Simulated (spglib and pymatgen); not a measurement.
Simulated powder pattern, Cu Kα, λ = 1.54184 Å (kinematic, ideal powder, no thermal factors, no anomalous dispersion; the 14 strongest lines at most, above 1 %, up to 2θ = 90°):

| 2θ (°) | I/Imax (%) |
|---|---|
| 11.85 | 73 |
| 20.69 | 34 |
| 26.76 | 20 |
| 28.16 | 100 |
| 36.08 | 21 |
| 36.13 | 60 |
| 37.21 | 24 |
| 40.25 | 66 |
| 42.10 | 11 |
| 46.38 | 12 |
| 48.77 | 9.9 |
| 55.15 | 19 |
| 55.19 | 28 |
| 65.02 | 14 |

Task: Pick the candidate that matches the pattern.
A) Cs2KCuF6, Fm-3m (No. 225), a = b = c = 9.1199 Å, α = β = γ = 90.00°
B) KRb2CuF6, Fm-3m (No. 225), a = b = c = 8.9093 Å, α = β = γ = 90.00°
C) K2Cu(ClF)2, Cmce (No. 64), a = 14.9375 Å, b = 6.3382 Å, c = 6.3373 Å, α = β = γ = 90.00°
D) K2LiCuF6, Fm-3m (No. 225), a = b = c = 8.0997 Å, α = β = γ = 90.00°

Result: C, K2Cu(ClF)2, Cmce (No. 64), a = 14.9375 Å, b = 6.3382 Å, c = 6.3373 Å, α = β = γ = 90.00°

Other candidates: Cs2KCuF6, DFT-relaxed, Materials Project mp-6968; KRb2CuF6, DFT-relaxed, Materials Project mp-1206427; K2LiCuF6, DFT-relaxed, Materials Project mp-1207213.

Structure: Materials Project mp-1023132, relaxed with DFT. Analysis: spglib and pymatgen, 0.01 Å.
